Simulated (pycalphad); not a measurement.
## Phase fractions of Mg-10.34Al-2.2Cu (at.%)

Source of the numbers: pycalphad with the COST 507 light-alloy database (1999); pressure 1 atm. These are 1990s assessments: newer ones move some temperatures and phases. Phase fractions are per mole of atoms. Kinetics are ignored, which matters at the lower temperatures.

| T (°C) | LIQUID | HCP_A3 | LAVES_C36 | QPHASE | TAU |
|---|---|---|---|---|---|
| 602 | 1.000 | - | - | - | - |
| 577 | 0.986 | 0.014 | - | - | - |
| 552 | 0.676 | 0.324 | - | - | - |
| 527 | 0.504 | 0.496 | - | - | - |
| 502 | 0.398 | 0.602 | - | - | - |
| 477 | 0.219 | 0.748 | 0.033 | - | - |
| 452 | - | 0.903 | 0.036 | 0.061 | - |
| 427 | - | 0.883 | - | 0.117 | - |
| 402 | - | 0.883 | - | 0.117 | - |
| 377 | - | 0.883 | - | 0.117 | - |
| 352 | - | 0.883 | - | 0.117 | - |
| 327 | - | 0.883 | - | 0.117 | - |
| 302 | - | … | - | … | … |
| 277 | - | 0.854 | - | 0.077 | 0.069 |
| 252 | - | 0.840 | - | 0.055 | 0.105 |
| 227 | - | 0.829 | - | 0.033 | 0.139 |
| 202 | - | 0.820 | - | 0.011 | 0.170 |
| 177 | - | 0.814 | - | - | 0.186 |
| 152 | - | 0.810 | - | - | 0.190 |
| 127 | - | 0.806 | - | - | 0.194 |
| 102 | - | 0.803 | - | - | 0.197 |
| 77 | - | 0.800 | - | - | 0.200 |

Question: Fill in the missing entries.

Answer: 
- 302, HCP_A3: 0.870
- 302, QPHASE: 0.101
- 302, TAU: 0.030

Database names, with the compositions (at.%) that they take in these runs: LAVES_C36: Al 36 Mg 33 Cu 30; QPHASE: Al 44 Mg 37 Cu 19; TAU: Al 48 Mg 40 Cu 11. HCP_A3 is hcp.
